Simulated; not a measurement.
Process, species as SMILES: CC1CCCC1 -> [CH2]C1CCCC1 + H atom (the C-H bond at the site shown breaks; other sites are not compared here)
Each molecule is optimised on its own at B3LYP-D3(BJ)/def2-TZVP, one conformer each, not searched for the lowest. Frequencies are from the program.
Geometry of the first species:
```xyz
18

C      2.0463    -0.8288     0.2504
C      0.5927    -0.4163     0.4259
C     -0.3572    -0.9452    -0.6555
C     -1.6315    -0.0931    -0.5111
C     -1.1740     1.2371     0.1521
C      0.3448     1.0957     0.3621
H      2.4310    -0.4810    -0.7123
H      2.6786    -0.4057     1.0342
H      2.1596    -1.9147     0.2818
H      0.2371    -0.7790     1.3987
H      0.1012    -0.7800    -1.6362
H     -0.5489    -2.0159    -0.5666
H     -2.1194     0.0727    -1.4720
H     -2.3578    -0.6017     0.1251
H     -1.4197     2.1069    -0.4577
H     -1.6782     1.3740     1.1103
H      0.8868     1.5040    -0.4973
H      0.7029     1.6231     1.2480
```
Charge 0, spin multiplicity 1.

Property: bond dissociation energy (enthalpy at 298 K, with B3LYP-D3(BJ) rigid-rotor harmonic-oscillator terms), in kJ/mol. Cores are frozen in the correlated levels unless marked. Open shells are spin-unrestricted. Spin-orbit coupling is left out. Non-relativistic. CBS(X,Y): correlation extrapolated as X^-3; Hartree-Fock from the larger set. [CCSD(T)-MP2]/basis is that difference in the basis named.

```
level                        program  bond dissociation energy (kJ/mol)
--------------------  --------------  ---------------------------------
HF/cc-pVTZ                   unnamed                              316.3
revPBE-D4/def2-TZVPD  unnamed + dftd4                              402.5
BHLYP-D4/def2-TZVPD  unnamed + dftd4                              410.0
MP2/6-31G                    unnamed                              377.2
```

Problem. What does RI-MP2/CBS(cc-pVTZ,cc-pVQZ)+[CCSD(T)-MP2]/cc-pVTZ give?

Solution. 426.8 kJ/mol
